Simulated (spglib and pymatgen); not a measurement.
```cif
data_Co12Ga36Ho8
_chemical_formula_sum 'Ho8 Ga36 Co12'
_space_group_name_H-M_alt 'Cmcm'
_space_group_IT_number 63
_space_group_name_Hall '-C 2c 2'
_cell_length_a 12.55450
_cell_length_b 7.28398
_cell_length_c 9.33950
_cell_angle_alpha 90.000
_cell_angle_beta 90.000
_cell_angle_gamma 90.000
loop_
_atom_site_label
_atom_site_type_symbol
_atom_site_symmetry_multiplicity
_atom_site_Wyckoff_symbol
_atom_site_fract_x
_atom_site_fract_y
_atom_site_fract_z
_atom_site_occupancy
Ho1 Ho 8 g 0.33544 0.33303 0.25000 1
Ga1 Ga 16 h 0.16646 0.16784 0.07060 1
Ga2 Ga 8 f 0.00000 0.66537 0.05881 1
Ga3 Ga 4 c 0.00000 0.12227 0.25000 1
Ga4 Ga 8 g 0.10651 0.44231 0.25000 1
Co1 Co 8 e 0.32891 0.00000 0.00000 1
Co2 Co 4 a 0.00000 0.00000 0.00000 1
```

**Question.** List the strongest reflections for Cu Kα radiation (λ = 1.54184 Å).

**Answer.** Simulated powder pattern, Cu Kα, λ = 1.54184 Å (kinematic, ideal powder, no thermal factors, no anomalous dispersion; the 30 strongest lines at most, above 1 %, up to 2θ = 90°):

```csv
2θ (°),I/Imax (%),hkl
26.26,6.6,(021)
26.35,14,(311)
28.44,6.0,(400)
29.93,13,(221)
34.43,10,(402)
37.74,8.1,(130)
37.90,6.5,(510)
38.02,49,(023)
38.09,100,(313)
38.56,25,(004)
39.10,19,(421)
40.75,6.8,(223)
42.58,13,(132)
42.73,13,(512)
43.07,67,(330)
43.24,33,(600)
48.16,12,(423)
54.24,5.5,(622)
58.74,7.9,(043)
58.92,16,(623)
59.17,12,(334)
59.30,5.8,(604)
59.37,7.6,(006)
65.22,7.2,(316)
75.56,16,(353)
75.68,16,(643)
75.87,16,(913)
76.12,6.6,(336)
79.19,8.5,(930)
81.47,7.8,(626)
```

Coordinates from mp-14125 of the Materials Project (computed, not measured). Analysis: spglib and pymatgen, 0.01 Å.
